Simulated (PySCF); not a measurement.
Gas-phase reaction: 3 Sn(OH)2 + 2 O3 ⇌ 3 SnO2 + 6 OH

Computed with PySCF (xtb for GFN2) and rigid-rotor harmonic-oscillator thermochemistry at 1 bar. † marks an energy on the PBE0/def2-TZVP geometry and frequencies; other levels use their own. Open shells (unrestricted): OH (multiplicity 2, electronic degeneracy 4); the rest are closed-shell singlets. GFN2 has no spin-polarisation term. Spin-orbit splitting is ignored; it lowers the true energy and changes the entropy of OH. Sn: scalar-relativistic def2 core potential, no spin-orbit coupling. Sn(OH)2, SnO2: computed as isolated molecules; such fragments, hydroxides, amides, oligomers or adducts are transient or little studied in the gas. The harmonic model lacks anharmonicity and excited electronic states, which grow with temperature; levels with a mode under 35 cm⁻¹ are left out. Strong static correlation: O3. Internal rotation in Sn(OH)2 is treated as a harmonic vibration of one conformer, which makes the entropy rough.

ΔH° and ΔS° at 298 K: BLYP/def2-TZVP† 1178 kJ, 512 J/K; GFN2-xTB 1966 kJ, 508 J/K; HF/def2-TZVP† 504 kJ, 512 J/K; PBE/def2-TZVP† 1283 kJ, 512 J/K; PBE0/def2-SVP† 1326 kJ, 512 J/K.

Question: With the heat capacities included, give log10 K (1 bar) at 600, 800, 1600, 2000, 2500 K from BLYP/def2-TZVP†, GFN2-xTB, HF/def2-TZVP†, PBE/def2-TZVP†, PBE0/def2-SVP†.

Answer: 
| T (K) | BLYP/def2-TZVP† | GFN2-xTB | HF/def2-TZVP† | PBE/def2-TZVP† | PBE0/def2-SVP† |
|---|---|---|---|---|---|
| 600 | -75.6 | -144.6 | -16.9 | -84.7 | -88.5 |
| 800 | -49.9 | -101.8 | -5.9 | -56.7 | -59.6 |
| 1600 | -11.5 | -37.8 | 10.5 | -14.9 | -16.3 |
| 2000 | -3.9 | -25.1 | 13.7 | -6.6 | -7.8 |
| 2500 | 2.1 | -15.0 | 16.2 | -0.1 | -1.0 |
